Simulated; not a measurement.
Output of an unnamed-code run (abridged):

```
WARN dft: RAYON_NUM_THREADS=1 ignored (pool sized by the plan → 1); use --threads N
Pseudopotentials: kind: paw
Pseudopotential: Rb, paw, valence charge 9
Pseudopotential: K, paw, valence charge 9
Pseudopotential: Fe, paw, valence charge 16
Pseudopotential: F, paw, valence charge 7
Crystal: 10 atoms, lattice volume = 179.888 Å³
Basis set: ecut = 420 eV, 3527 PW (Γ)
Bands: 55, of which v1, the nominal top of the filled ones, is band 43 counted from 1 (42 counted from 0)
Symmetry: 48 space group operations
Space group: Fm-3m (ITA 225), of the structure as read, at distance tolerance 5.6e-5 Å
Magnetic group: BNS 225.116 (UNI 1618), of the structure as read, at distance tolerance 5.6e-5 Å
k-points: 10 of 125
PAW frozen core: Rb, regenerated for the run's functional, and the local potential with it
PAW frozen core: K, regenerated for the run's functional, and the local potential with it
PAW frozen core: Fe, regenerated for the run's functional, and the local potential with it
PAW frozen core: F, regenerated for the run's functional, and the local potential with it
Initial density: superposition of atomic densities (chi_scale 0.1, normalization cell, long waves kept (reshape's long-wave potential 0.01 eV rms))
Starting moments: Σ|m| = 4 μB on 1 of 10 sites
Initial wavefunctions: pseudopotential atomic-orbital guess
Eigensolver: davidson
Functional: x = slater, c = lda
SCF iter   1: F=—  HF=-17039.517320 eV  |F-HF|=—  |Δ(HF+E_count)|=         —  Δρ=1.75e-1 (↑1.05e-1 ↓1.75e-1)  dr2=1.14e2  dr2_m=5.64e0  M=1.862 μB ∫|m|=2.112 μB  β_m=0.30  ethr=3.10e-3  ⟨swp⟩=9.4  Hψ=5143  notcnv=0
Mixer restart at iter 1: flushing history
all-band conjugate gradients solve this SCF's bands
preconditioner: auto → Kerker (q_TF=auto, 2.408 Å⁻¹)
spin=Collinear: Kerker preconditioning applied to the charge; magnetization (m = ρ↑ − ρ↓) channel mixes plain (no charge-response kernel on spin).
SCF iter   2: F=—  HF=-17027.427078 eV  |F-HF|=—  |Δ(HF+E_count)|=    1.21e1  Δρ=5.34e-2 (↑2.94e-2 ↓5.34e-2)  dr2=6.92e0  dr2_m=1.85e0  M=5.000 μB ∫|m|=5.005 μB  β_m=0.29  ethr=3.10e-3  ⟨swp⟩=3.9  Hψ=2881  notcnv=0  defer=104
   [... lines left out ...]
Mixer restart at iter 11: flushing history
iteration 11: the input's own smearing fills from here on; a Gaussian of 0.1 eV has filled iterations ahead of it
SCF iter  12: F=—  HF=-17025.484271 eV  |F-HF|=—  |Δ(HF+E_count)|=   3.00e-6  S|Δr|=    0.00e0  Δρ=1.01e-4 (↑2.48e-5 ↓1.01e-4)  dr2=2.82e-5  dr2_m=2.59e-6  M=5.000 μB ∫|m|=5.051 μB  β_m=0.52  ethr=5.29e-9  ⟨swp⟩=2.0  Hψ=1815  notcnv=0  defer=124  recentre
SCF iter  13: F=—  HF=-17025.484268 eV  |F-HF|=—  |Δ(HF+E_count)|=   3.19e-6  S|Δr|=    0.00e0  Δρ=1.85e-5 (↑8.75e-6 ↓1.85e-5)  dr2=1.20e-6  dr2_m=9.07e-8  M=5.000 μB ∫|m|=5.051 μB  β_m=0.58  ethr=5.29e-9  ⟨swp⟩=2.0  Hψ=1812  notcnv=0  defer=124
SCF iter  14: F=-17025.484268 eV  HF=-17025.484268 eV  |F-HF|=3.29e-8  |Δ(HF+E_count)|=   5.43e-8  S|Δr|=    0.00e0  Δρ=4.21e-6 (↑4.21e-6 ↓2.69e-6)  dr2=7.31e-8  dr2_m=2.77e-9  M=5.000 μB ∫|m|=5.051 μB  ethr=1.18e-10  ⟨swp⟩=12.1  Hψ=5564  notcnv=0
SCF 1 converged in 14 iterations: F = -17025.484268 eV  dr2 = 7.31e-8
Stability not checked (fill_not_monotonic)
SCF converged after 14 iterations
Magnetization: 5.0000 μB (45.0000 up, 40.0000 down)
Absolute magnetization: 5.0507 μB (∫|ρ↑−ρ↓|, with the PAW one-centre terms)
Spin contamination: 0.0040 ħ² per cell (⟨S²⟩ above its minimum at these occupations)
Per-site moments (μB) at R_I (Å): [(-0.0009299892233251249, 1.3068758229432191), (-0.0009299892233254123, 1.306875822943219), (0.019428219236107495, 0.9207710105550001), (3.9680171916633795, 0.927424514445), (0.13246615728882946, [...]
Free energy (F): -17025.484268 eV
Harris-Foulkes:  -17025.484268 eV  (|F-HF|=3.29e-8)
Internal energy: -17025.484268 eV  (E = F + TS)
E sigma→0 (E₀):  -17025.484268 eV
Fermi energy:    2.151589 eV
Step filling:    the computed levels leave a gap of 1.1316 eV = 11.3 smearing widths
--- Per-component energies (eV) ---
  E_band       = -928.832874
  E_kinetic    = 2194.829563
  E_local      = -8836.183950  (includes V_loc(G=0)·N_el)
  E_nonlocal   = 1054.589711
  E_hartree    = 3325.093794
  E_xc         = -969.265303
  E_vxc        = -1184.604740  (∫ρ·V_xc dr)
  E_paw        = -8218.829218  (= ΣΔE_a)
  E_vpaw       = -807.651698  (= ΣTr[D̂ρ^β])
  E_aug_tail   = 0.013337  (compensation charges beyond the density's cutoff)
  E_ewald      = -5577.613266
  E_core_change = 1.881064  (= ΣΔE_core)
  E_smearing   = 0.000000  (= −TS)
  E_closure    = -0.000000  (closes the sum)
  Σ components = -17025.484268   (vs F -17025.484268, Δ=0.00e0)
--- Forces (eV/Å), atoms counted from 1 ---
  atom   1  Rb    -0.00000000    -0.00000000     0.00000000
  atom   2  Rb     0.00000000    -0.00000000     0.00000000
  atom   3  K      0.00000000    -0.00000000    -0.00000000
   [... lines left out ...]
--- Stress (GPa, compression-positive) ---
       -6.836857       0.000000       0.000000
       -0.000000      -6.836857      -0.000000
        0.000000      -0.000000      -6.836857
  P = ⅓ Tr σ = -6.8369 GPa (-68.369 kbar)
  The stress holds the Pulay correction. Without it, at fixed plane waves, as pw.x and ABINIT print it: P = -7.4265 GPa
--- Band table (eV; the first three rows and the last of 20) ---
  k-point 0 ↑: bands = ["-87.7757", "-54.1040", "-54.1040", "-54.1040", "-22.5201", "-21.4669", "-21.4396", "-17.9378", "-17.9378", "-17.9378", "-17.8290", "-17.8238", "-17.8238", "-6.4795", "-6.4795", "-6.4795", "-5.7253", "-5.7253", "-5.7253", [...]
  k-point 1 ↑: bands = ["-87.7757", "-54.1040", "-54.1040", "-54.1040", "-22.5181", "-21.4646", "-21.4419", "-17.9961", "-17.9303", "-17.9303", "-17.8321", "-17.8321", "-17.7755", "-6.4850", "-6.4746", "-6.4746", "-5.6969", "-5.6969", "-5.6672", [...]
  k-point 2 ↑: bands = ["-87.7757", "-54.1040", "-54.1040", "-54.1040", "-22.5149", "-21.4579", "-21.4486", "-18.0544", "-17.9143", "-17.9143", "-17.8494", "-17.8494", "-17.7249", "-6.4938", "-6.4666", "-6.4666", "-5.6309", "-5.6309", "-5.5637", [...]
  k-point 9 ↓: bands = ["-83.1221", "-49.5820", "-49.5820", "-49.5820", "-22.4798", "-21.4563", "-21.4510", "-17.7986", "-17.7102", "-17.6965", "-17.6400", "-17.6052", "-17.4793", "-6.4161", "-6.3920", "-6.3898", "-5.6261", "-5.5953", "-5.5948", [...]
```

The structure:

```xyz
10
Lattice="0.0000 4.4805 4.4805 4.4805 0.0000 4.4805 4.4805 4.4805 0.0000" Properties=species:S:1:pos:R:3 pbc="T T T"
Rb     2.2402     2.2402     2.2402
Rb     6.7207     6.7207     6.7207
K      4.4805     4.4805     4.4805
Fe     0.0000     0.0000     0.0000
F      2.2483     4.4805     4.4805
F      6.7126     4.4805     4.4805
F      4.4805     2.2483     4.4805
F      4.4805     6.7126     4.4805
F      4.4805     4.4805     2.2483
F      4.4805     4.4805     6.7126
```
Moments meant for the start (each program seeds them in its own way; μB, in the order of the atoms Rb Rb K Fe F F F F F F): 0.0 0.0 0.0 4.0 0.0 0.0 0.0 0.0 0.0 0.0.

### Question
Write an input that gives this output.

### Answer
Other spellings and defaults could give the same log, and not every line can be read from it. The input that was run (DFT, LDA (PW92), plane waves, default PAW files made with PBE):

Input for the unnamed code:
```yaml
crystal:
  lattice:
    - [0.000000, 4.480474, 4.480474]
    - [4.480474, 0.000000, 4.480474]
    - [4.480474, 4.480474, 0.000000]
  atoms:
    - { symbol: Rb, position: [0.250000, 0.250000, 0.250000] }
    - { symbol: Rb, position: [0.750000, 0.750000, 0.750000] }
    - { symbol: K, position: [0.500000, 0.500000, 0.500000] }
    - { symbol: Fe, position: [0.000000, 0.000000, 0.000000], spin: 4.0 }
    - { symbol: F, position: [0.749100, 0.250900, 0.250900] }
    - { symbol: F, position: [0.250900, 0.749100, 0.749100] }
    - { symbol: F, position: [0.250900, 0.749100, 0.250900] }
    - { symbol: F, position: [0.749100, 0.250900, 0.749100] }
    - { symbol: F, position: [0.250900, 0.250900, 0.749100] }
    - { symbol: F, position: [0.749100, 0.749100, 0.250900] }
basis:
  ecutwfc: 420.0
kpoints:
  mp_grid: { grid: [5, 5, 5] }
hamiltonian:
  xc: lda
  pseudopotentials: { kind: paw }
magnetization:
  spin_polarized: true
scf:
  occupations: { method: methfessel_paxton, width: 0.1 }
output:
  forces: true
  eigenvalues: true
  stress: true
```

The starting cell was generated: these elements placed on a structure prototype, without a prior relaxation; it need not be a known phase or ordering of this composition. Its lattice was rescaled by a random factor within 2.5 % of one. With one magnetic atom in the cell only a parallel order is possible. With a pressure of about -7 GPa the cell is away from its equilibrium volume at this level. Forces in this geometry exceed 1 eV/Å. The unnamed code's pressure includes its estimate of the finite-basis (Pulay) stress. Without the estimate this run gives -7.43 GPa.

The unnamed code is a first-principles code.
